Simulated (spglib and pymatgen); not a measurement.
This cell was written in a non-standard basis with a shifted origin.

```
CaEu3
1.0
    7.04975    -2.92541    -2.39084
    4.56099    -4.24702    -8.11223
   -1.68117     7.74769    -1.05838
Ca Eu
2 6
Cartesian
  8.33219  -2.75425  -9.92695
  5.43710  -2.72570  -5.11956
  4.80966  -1.28342  -8.73443
  7.48352   1.11844 -10.45235
  8.11573  -0.30770  -6.84330
  8.95956  -4.19650  -6.31206
  4.60453   1.14933  -5.65252
  3.97232   2.57547  -9.26157
```

**Question.** Find the space group, the conventional cell and the occupied Wyckoff positions.

**Answer.** Hexagonal, point group 6/mmm, Pearson symbol hP8; the primitive cell holds 8 atoms. Sites, in one of the equivalent choices of origin:

Space group P6₃/mmc (No. 194); a = b = 7.998 Å, c = 6.378 Å, α = β = 90.00°, γ = 120.00°

| atom | site | symmetry | x | y | z |
|---|---|---|---|---|---|
| Ca | 2d | -6m2 | 0.6667 | 0.3333 | 0.2500 |
| Eu | 6h | mm2 | 0.1660 | 0.3320 | 0.2500 |

Coordinates from mp-1183604 of the Materials Project (computed, not measured). By spglib and pymatgen, symprec 0.01 Å.
